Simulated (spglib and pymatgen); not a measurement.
CeInPd structure problem

```
CeInPd
1.0
    7.70135     0.00000     0.00000
   -3.85068     6.66956     0.00000
    0.00000     0.00000     4.11431
Ce In Pd
3 3 3
Direct
  0.41541   0.41541   0.00000
  0.00000   0.58459   0.00000
  0.58459   0.00000   0.00000
  0.75282   0.75282   0.50000
  0.00000   0.24718   0.50000
  0.24718   0.00000   0.50000
  0.00000   0.00000   0.00000
  0.66667   0.33333   0.50000
  0.33333   0.66667   0.50000
```

Problem. Give the reciprocal lattice vectors (with 2π) and the volume of the Brillouin zone.

Solution. rows in 1/Å:
```
0.8159  0.4710  0.0000
0.0000  0.9421  0.0000
0.0000  0.0000  1.5272
```

Zone volume 1.174 Å⁻³.

Problem. Reduce the Γ-centred 7×7×11 Monkhorst–Pack mesh by symmetry and time reversal: how many points are left?

Solution. 48 of 539.

Coordinates from mp-21387 of the Materials Project (computed, not measured). Worked out with spglib and pymatgen to 0.01 Å.
